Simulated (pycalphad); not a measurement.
Computed with pycalphad from the COST 507 light-alloy database (1999), at 1 atm. The database dates from 1999; later assessments differ in places, in temperatures and in the compounds included. Phase fractions are per mole of atoms.

Problem. Compare equilibrium and Scheil-Gulliver solidification of Al-87Zr (at.%).

Solution. Both start at the liquidus, 1678 °C. In full equilibrium the last liquid goes at 1521 °C (range 157 K), and at 1477 °C the alloy holds bcc. With no diffusion in the solid (Scheil-Gulliver, steps of 4 K) the liquid lasts to an invariant point at 1376 °C (range 302 K), where the last 0.13 of it freezes; the solid then holds bcc 0.94, AL3ZR5 0.06.

| last step ahead of the change, T (°C) | liquid left there | liquid composition there (at.%) | solids forming below it |
|---|---|---|---|
| 1678 | 1.00 | 87.0 Zr | bcc |
| 1376 | 0.13 | 70.2 Zr | AL3ZR5 + bcc |
Solids once formed stay as they are in this model, so peritectic reactions do not proceed; the changes are located to one step.
